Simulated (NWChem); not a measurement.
Species: CH6F2Si2; SMILES C(F)(F)[SiH2][SiH3]

```xyz
11

F     -0.5711     1.5360    -1.1125
C      0.2376     1.4395     0.0000
F     -0.5711     1.5360     1.1125
Si     1.0898    -0.2895     0.0000
Si    -0.5952    -1.9247     0.0000
H      0.8986     2.3155     0.0000
H      1.9541    -0.3742     1.2097
H      1.9541    -0.3742    -1.2097
H     -1.4472    -1.7853    -1.2101
H      0.0179    -3.2819     0.0000
H     -1.4472    -1.7853     1.2101
```
Atoms are numbered in this order, from 1.

All runs: NWChem. Pople sets run with spherical d functions. Medium grid unless said otherwise, to which SCAN and Minnesota functionals are sensitive. Structure relaxed at the B3LYP/6-31G* (spherical d) level. Total energies of different functionals are on different scales.

| level | energy (Ha) | highest occupied level (eV) | orbital gap (eV) | dipole (D) |
|---|---|---|---|---|
| B3LYP/6-31G* | -820.3551 | -8.00 | 8.04 | 1.53 |
| PBE/6-31G* | -819.7606 | -6.73 | 6.12 | 1.31 |
| PW91/6-31G* | -820.2016 | -6.79 | 6.13 | 1.33 |
| OLYP/6-31G* | -820.2318 | -6.63 | 6.24 | 1.34 |
| HCTH/407/6-31G* | -820.3262 | -6.97 | 6.29 | 1.38 |
| M05-2X/6-31G* | -820.2598 | -9.55 | 10.65 | 1.72 |
| B97-2/6-31G* | -820.2704 | -8.02 | 8.22 | 1.56 |
| BP86/6-31G* | -820.3632 | (withheld) | 6.21 | 1.33 |
| MN15-L/6-31G* | -819.9654 | -7.42 | 6.90 | 1.47 |
| B97-D/6-31G* | -820.1760 | -6.79 | 6.35 | 1.41 |

**Question.** Complete the blanks.

**Answer.** 
- BP86/6-31G*, highest occupied level (eV): -6.85
